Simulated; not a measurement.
## A self-consistent single point of LaZnIn (P6_3/mmc, 6 atoms in the cell) with the unnamed code

Computed with PBEsol, default PAW files made with PBE (plane waves; the unnamed code).

This input was run:

Input for a build of the unnamed code from before 0.2:
```yaml
# LaZnIn
crystal:
  lattice:
    - [4.74429000, 0.00000000, 0.00000000]
    - [-2.37214500, 4.10867600, 0.00000000]
    - [0.00000000, 0.00000000, 8.00406000]
  atoms:
    - { symbol: La, position_ang: [0.00000000, 0.00000000, 0.00000000] }
    - { symbol: La, position_ang: [0.00000000, 0.00000000, 4.00203000] }
    - { symbol: Zn, position_ang: [2.37214737, 1.36955730, 2.00101500] }
    - { symbol: Zn, position_ang: [-0.00000237, 2.73911870, 6.00304500] }
    - { symbol: In, position_ang: [2.37214737, 1.36955730, 6.00304500] }
    - { symbol: In, position_ang: [-0.00000237, 2.73911870, 2.00101500] }
basis:
  ecutwfc: 30.9 Ry
kpoints:
  mp_grid: { grid: [6, 6, 3] }
hamiltonian:
  xc: pbesol
  pseudopotentials: { kind: paw }
scf:
  occupations: { method: fermi_dirac, width: 0.01 Ry }
output:
  forces: true
  eigenvalues: true
  stress: true
```

Log, with long lists cut:

```
WARN the atoms were moved onto the symmetric positions of the space group found under crystal.symmetry.tolerance 1.0e-5 (fractional …
WARN dft: RAYON_NUM_THREADS=1 ignored (pool sized by the plan → 1); use --threads N
scf.n_bands auto-derived: 45 (N_el = 72.0; filled up to band 36; 44 by the electrons, moments and atoms)
Pseudopotentials: kind: paw
Pseudopotential: La, paw, valence charge 11
Pseudopotential: Zn, paw, valence charge 12
Pseudopotential: In, paw, valence charge 13
Crystal: 6 atoms, lattice volume = 156.021 Å³
Basis set: ecut = 420.4159175005146 eV, 3009 PW (Γ), exchange–correlation on 64×64×108 points (8 copies of the dense FFT grid, shifted against one another)
Bands: 45, of which v1, the nominal top of the filled ones, is band 36 counted from 1 (35 counted from 0)
Symmetry: 24 space group operations
Space group: P63/mmc (ITA 194), of the structure as read, at distance tolerance 5.4e-5 Å
k-points: 14 of 108
PAW frozen core: La, regenerated for the run's functional, and the local potential with it
PAW frozen core: Zn, regenerated for the run's functional, and the local potential with it
PAW frozen core: In, regenerated for the run's functional, and the local potential with it
Initial density: superposition of atomic densities (neutral atoms: chi_scale 0, normalization atom), corrected by the library's trained network
Initial wavefunctions: pseudopotential atomic-orbital guess
Eigensolver: davidson
Functional: x = pbesol(κ = 0.804, μ = 0.12345679012345678), c = pbesol(β = 0.046)
SCF iter   1: F=—  HF=-29938.017233 eV  |F-HF|=—  |Δ(HF+E_count)|=         —  Δρ=3.22e-3  dr2=1.05e-2  ethr=1.77e-3  ⟨swp⟩=6.5  Hψ=2735  notcnv=0
all-band conjugate gradients solve this SCF's bands
preconditioner: auto → Kerker (q_TF=auto, 2.398 Å⁻¹)
SCF iter   2: F=—  HF=-29938.010889 eV  |F-HF|=—  |Δ(HF+E_count)|=   6.34e-3  Δρ=1.60e-3  dr2=3.88e-3  ethr=1.45e-5  ⟨swp⟩=2.1  Hψ=1234  notcnv=0
SCF iter   3: F=—  HF=-29938.010208 eV  |F-HF|=—  |Δ(HF+E_count)|=   6.80e-4  Δρ=8.44e-4  dr2=7.35e-4  ethr=5.39e-6  ⟨swp⟩=2.0  Hψ=1024  notcnv=0
SCF iter   4: F=—  HF=-29938.009937 eV  |F-HF|=—  |Δ(HF+E_count)|=   2.71e-4  Δρ=3.46e-4  dr2=1.78e-4  ethr=1.02e-6  ⟨swp⟩=2.0  Hψ=862  notcnv=0
SCF iter   5: F=—  HF=-29938.009885 eV  |F-HF|=—  |Δ(HF+E_count)|=   5.18e-5  Δρ=1.07e-4  dr2=2.74e-5  ethr=2.48e-7  ⟨swp⟩=2.0  Hψ=844  notcnv=0
SCF iter   6: F=—  HF=-29938.009868 eV  |F-HF|=—  |Δ(HF+E_count)|=   1.75e-5  Δρ=2.80e-5  dr2=1.36e-6  ethr=3.81e-8  ⟨swp⟩=2.4  Hψ=1130  notcnv=0
SCF iter   7: F=-29938.009868 eV  HF=-29938.009868 eV  |F-HF|=1.29e-8  |Δ(HF+E_count)|=   8.64e-8  Δρ=4.74e-6  dr2=4.51e-8  ethr=1.39e-10  ⟨swp⟩=7.1  Hψ=3435  notcnv=0
SCF 1 converged in 7 iterations: F = -29938.009868 eV  dr2 = 4.51e-8
SCF converged after 7 iterations
Free energy (F): -29938.009868 eV
Harris-Foulkes:  -29938.009868 eV  (|F-HF|=1.29e-8)
Internal energy: -29937.745582 eV  (E = F + TS)
E sigma→0 (E₀):  -29937.877725 eV
Entropy (-TS):   -0.264285 eV (-44.048 meV/atom)
Fermi energy:    10.350078 eV
--- Per-component energies (eV) ---
  E_band       = -45.152957
  E_kinetic    = 1131.612602
  E_local      = -6571.474545  (includes V_loc(G=0)·N_el)
  E_nonlocal   = 2149.763743
  E_hartree    = 2679.282332
  E_xc         = -976.462558
  E_vxc        = -600.916174  (∫ρ·V_xc dr)
  E_paw        = -22397.553219  (= ΣΔE_a)
  E_vpaw       = -1512.713868  (= ΣTr[D̂ρ^β])
  E_aug_tail   = -0.000677  (compensation charges beyond the density's cutoff)
  E_ewald      = -5955.318795
  E_core_change = 2.405534  (= ΣΔE_core)
  E_smearing   = -0.264285  (= −TS)
  E_closure    = 0.000000  (closes the sum)
  Σ components = -29938.009868   (vs F -29938.009868, Δ=0.00e0)
--- Forces (eV/Å), atoms counted from 1 ---
  atom   1  La    -0.00000000     0.00000000     0.00000000
   [... zero for the other atoms too ...]
  max |Σ_I F_I| component: 1.85e-17 eV/Å
--- Stress (GPa, compression-positive) ---
       -2.126284       0.000000       0.000000
        0.000000      -2.126284       0.000000
        0.000000       0.000000      -2.525926
  P = ⅓ Tr σ = -2.2595 GPa (-22.595 kbar)
  The stress holds the Pulay correction. Without it, at fixed plane waves, as pw.x and ABINIT print it: P = -2.2870 GPa
--- Band table (eV; the first three rows and the last of 14) ---
  k-point 0: bands = ["-22.3876", "-22.3553", "-6.3963", "-6.0569", "-6.0569", "-5.9980", "-5.9980", "-5.8800", "-3.6489", "-3.6489", "-3.6249", "-3.6249", "-3.6214", "-3.6027", "-3.6017", "-3.6017", "-3.5707", "-3.5707", "2.6357", "3.2208", [...]
  k-point 1: bands = ["-22.3795", "-22.3634", "-6.2749", "-6.0423", "-6.0423", "-6.0174", "-6.0129", "-6.0129", "-3.6412", "-3.6412", "-3.6280", "-3.6280", "-3.6157", "-3.6065", "-3.5968", "-3.5968", "-3.5801", "-3.5801", "2.8779", "3.1715", [...]
  k-point 2: bands = ["-22.3857", "-22.3537", "-6.3838", "-6.0978", "-6.0617", "-6.0298", "-6.0111", "-5.8827", "-3.6500", "-3.6439", "-3.6210", "-3.6195", "-3.6109", "-3.6100", "-3.6055", "-3.5958", "-3.5811", "-3.5676", "2.9004", "3.1734", [...]
  k-point 13: bands = ["-22.3713", "-22.3558", "-6.2355", "-6.1458", "-6.1458", "-6.1081", "-6.1081", "-6.0105", "-3.6435", "-3.6435", "-3.6341", "-3.6231", "-3.5961", "-3.5961", "-3.5932", "-3.5785", "-3.5785", "-3.5737", "3.2167", "3.2167", [...]
```

The run converged in 7 iterations.

The starting cell comes from a database of computed structures (which also holds hypothetical and non-ambient phases and stackings), without a prior relaxation at this level. The unnamed code's pressure includes its estimate of the finite-basis (Pulay) stress.
